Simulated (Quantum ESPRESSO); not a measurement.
## K3SbCl6: field gradients at the nuclei

```yaml
crystal:
  lattice:
    - [0.00000, 5.63127, 5.63127]
    - [5.63127, 0.00000, 5.63127]
    - [5.63127, 5.63127, 0.00000]
  atoms:
    - { symbol: K, position: [0.75000, 0.75000, 0.75000] }
    - { symbol: K, position: [0.25000, 0.25000, 0.25000] }
    - { symbol: K, position: [0.50000, 0.50000, 0.50000] }
    - { symbol: Sb, position: [0.00000, 0.00000, 0.00000] }
    - { symbol: Cl, position: [0.76441, 0.23559, 0.23559] }
    - { symbol: Cl, position: [0.23559, 0.76441, 0.76441] }
    - { symbol: Cl, position: [0.23559, 0.76441, 0.23559] }
    - { symbol: Cl, position: [0.76441, 0.23559, 0.76441] }
    - { symbol: Cl, position: [0.23559, 0.23559, 0.76441] }
    - { symbol: Cl, position: [0.76441, 0.76441, 0.23559] }
```
The geometry is a computed Materials Project entry, not a measured one. It is K3SbCl6 in Fm-3m; whether this form has been observed was not checked. Stability against distortions was not tested.

Computed: field gradients by a PBE PAW density (pw.x of a modified build of Quantum ESPRESSO, JTH datasets) with the all-electron reconstruction of Petrilli and co-workers, 25 Ha, k-mesh 4×4×4 through Γ.

```
site                          site symmetry  Vzz (10²¹ V/m²)   η_Q  ∣C_Q∣ (MHz)
----------------------------  -------------  ---------------  ----  -----------
K1 (atoms 1, 2)                        -43m                0     –      0 (³⁹K)
K2 (atom 3)                            m-3m                0     –      0 (³⁹K)
Sb (atom 4)                            m-3m                0     –    0 (¹²¹Sb)
Cl (atoms 5, 6, 7, 8, 9, 10)            4mm             9.19  0.00  18.1 (³⁵Cl)
```

Quadrupole moments taken as inputs (sizes, barn, from the tables of PySCF and pymatgen): ³⁹K 0.0585, ¹²¹Sb 0.543, ³⁵Cl 0.0817.

Convention: |Vzz| is the largest principal value, η_Q = (Vxx − Vyy)/Vzz, |C_Q| = |eQVzz/h|. Cores are frozen. Against all-electron runs on small test molecules, this scheme's |Vzz| missed by −3 to −9 % on Cl. The structure is static (0 K, no zero-point motion).
